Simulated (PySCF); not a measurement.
H₄Si₂, SMILES [SiH2]=[SiH2].

Geometry optimised at B3LYP-D3(BJ)/def2-TZVP.

Two levels are set side by side: TDA-PBE/def2-TZVPD (PySCF) and TDA-LC-ωPBE/def2-TZVPD (PySCF). Vertical, same geometry. The lowest singlet is HOMO→LUMO 86 % with PBE and HOMO→LUMO 92 % with the other functional; states are paired by order. Differences are taken from unrounded values.

```tsv
quantity	TDA-LC-ωPBE
lowest singlet excitation (eV)	4.21
lowest triplet excitation (TDA) (eV)	1.33
first bright state (f over 0.05) (eV)	4.21
its oscillator strength	0.48
```

What does TDA-PBE give, and how far is it from TDA-LC-ωPBE? (The exact figures need the calculation; the answer reports its results.)


| quantity | TDA-PBE | TDA-PBE minus TDA-LC-ωPBE |
|---|---|---|
| lowest singlet excitation (eV) | 4.35 | 0.14 |
| lowest triplet excitation (TDA) (eV) | 1.66 | 0.33 |
| first bright state (f over 0.05) (eV) | 4.35 | 0.14 |
| its oscillator strength | 0.42 | -0.06 |

Rough cost on one machine, each run with all the roots and properties that it gave: TDA-LC-ωPBE against TDA-PBE about 3 times.
